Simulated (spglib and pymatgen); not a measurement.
NbRe in Cmmm

Space group Cmmm (No. 65); a = 3.1867 Å, b = 4.5234 Å, c = 4.5303 Å, α = β = γ = 90.00°

```
atom  site  symmetry       x       y       z
----  ----  --------  ------  ------  ------
Nb      2a       mmm  0.0000  0.0000  0.0000
Re      2c       mmm  0.0000  0.5000  0.5000
```

**Question.** Decompose the zone-centre vibrations into irreducible representations and say which are IR or Raman active.

**Answer.** Point group mmm, 2 atoms in the primitive cell, 6 modes. Γ = 2B1u + 2B2u + 2B3u. Acoustic: B1u + B2u + B3u. IR active: B1u + B2u + B3u. Raman active: none. Silent: none. (Labels as in phonopy's character tables, standard setting.)

Coordinates from mp-1220322 of the Materials Project (computed, not measured). Analysis: spglib and pymatgen, 0.01 Å.
